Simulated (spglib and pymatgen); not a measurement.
**NaCSN: one structure**

Space group Pnma (No. 62); a = 13.610 Å, b = 4.121 Å, c = 5.681 Å, α = β = γ = 90.00°

```
atom  site  symmetry       x       y       z
----  ----  --------  ------  ------  ------
Na      4c       .m.  0.1039  0.7500  0.4327
C       4c       .m.  0.1165  0.2500  0.8691
S       4c       .m.  0.1845  0.2500  0.1052
N       4c       .m.  0.0679  0.2500  0.6948
```

Q: List the strongest reflections for neutron radiation (λ = 1.5401 Å).

A: Simulated powder pattern, neutron, λ = 1.5401 Å (kinematic, ideal powder, no thermal factors, coherent scattering alone; the 30 strongest lines at most, above 1 %, up to 2θ = 90°):

```json
[
 {"2θ (°)": "13.00", "I/Imax (%)": "39", "hkl": "(200)"},
 {"2θ (°)": "20.34", "I/Imax (%)": "72", "hkl": "(201)"},
 {"2θ (°)": "25.23", "I/Imax (%)": "93", "hkl": "(210)"},
 {"2θ (°)": "26.16", "I/Imax (%)": "36", "hkl": "(400)"},
 {"2θ (°)": "26.69", "I/Imax (%)": "100", "hkl": "(011)"},
 {"2θ (°)": "27.50", "I/Imax (%)": "35", "hkl": "(111)"},
 {"2θ (°)": "29.79", "I/Imax (%)": "56", "hkl": "(211)"},
 {"2θ (°)": "30.59", "I/Imax (%)": "50", "hkl": "(401)"},
 {"2θ (°)": "37.72", "I/Imax (%)": "29", "hkl": "(411)"},
 {"2θ (°)": "40.75", "I/Imax (%)": "30", "hkl": "(212)"},
 {"2θ (°)": "42.83", "I/Imax (%)": "19", "hkl": "(511)"},
 {"2θ (°)": "43.89", "I/Imax (%)": "56", "hkl": "(020)"},
 {"2θ (°)": "47.10", "I/Imax (%)": "33", "hkl": "(412)"},
 {"2θ (°)": "48.48", "I/Imax (%)": "48", "hkl": "(611)"},
 {"2θ (°)": "48.83", "I/Imax (%)": "28", "hkl": "(221)"},
 {"2θ (°)": "51.81", "I/Imax (%)": "21", "hkl": "(420)"},
 {"2θ (°)": "54.44", "I/Imax (%)": "36", "hkl": "(421)"},
 {"2θ (°)": "57.37", "I/Imax (%)": "22", "hkl": "(702)"},
 {"2θ (°)": "62.00", "I/Imax (%)": "24", "hkl": "(712)"},
 {"2θ (°)": "63.94", "I/Imax (%)": "23", "hkl": "(513)"},
 {"2θ (°)": "69.76", "I/Imax (%)": "16", "hkl": "(230)"},
 {"2θ (°)": "70.44", "I/Imax (%)": "19", "hkl": "(031)"},
 {"2θ (°)": "74.66", "I/Imax (%)": "19", "hkl": "(912)"},
 {"2θ (°)": "74.93", "I/Imax (%)": "30", "hkl": "(722)"},
 {"2θ (°)": "79.07", "I/Imax (%)": "29", "hkl": "(813)"},
 {"2θ (°)": "83.18", "I/Imax (%)": "20", "hkl": "(11 1 1)"},
 {"2θ (°)": "84.01", "I/Imax (%)": "22", "hkl": "(631)"},
 {"2θ (°)": "85.51", "I/Imax (%)": "17", "hkl": "(11 0 2)"},
 {"2θ (°)": "85.69", "I/Imax (%)": "24", "hkl": "(324)"},
 {"2θ (°)": "89.71", "I/Imax (%)": "16", "hkl": "(115)"}
]
```

Structure: Materials Project mp-6633, relaxed with DFT. Worked out with spglib and pymatgen to 0.01 Å.
